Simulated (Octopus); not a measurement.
**BP (P63mc, No. 186): conduction levels under hydrostatic strain**

BP (P63mc, No. 186):
```
CELL_PARAMETERS angstrom
      3.18832     0.00000     0.00000
     -1.59416     2.76117     0.00000
      0.00000     0.00000     5.29007
ATOMIC_POSITIONS crystal
  B  0.66667 0.33333 0.50041
  B  0.33333 0.66667 0.00041
  P  0.66667 0.33333 0.87459
  P  0.33333 0.66667 0.37459
```
This is not, or not surely, the usual phase at ambient conditions; the cell is a database entry, not relaxed again.

Method: LDA in Octopus 16.4; grid spacing about 0.17 Å, Γ-centred 6×6×4 k-mesh, Fermi-Dirac smearing of 0.01 eV, no spin polarisation; PseudoDojo 0.4 LDA potentials. The cell is scaled uniformly. Fractional coordinates stay fixed. Energies of the lowest empty band count from each cell's highest valence level among the special points, at Γ; they are Kohn-Sham values at fixed points of the zone.

```csv
scale of the cell,ln(V/V₀),K (eV),M (eV),L (eV)
0.955,-0.1381,0.327,0.933,2.124
0.965,-0.1069,0.468,0.979,2.138
0.975,-0.0760,?,?,?
0.985,-0.0453,0.738,1.070,2.141
0.995,-0.0150,0.866,1.114,2.131
1.000,0.0000,0.929,1.135,2.123
1.010,0.0299,1.050,1.177,2.104
```

V₀ is the volume of the database cell.

Fit each column by a quadratic in ln V through the rows shown. Give the volume deformation potentials dE/d ln V at the withheld row, and predict that row.

Fits: K: 0.929 +4.13 x −1.7 x²; M: 1.135 +1.41 x −0.4 x²; L: 2.124 −0.54 x −3.9 x², with x = ln(V/V₀). At x = -0.0760 the slopes are +4.4 eV (K), +1.5 eV (M), +0.0 eV (L). Predicted against computed: 0.605 against 0.605 eV, 1.026 against 1.025 eV, 2.143 against 2.143 eV.

The lowest of these levels is that at K in all rows.
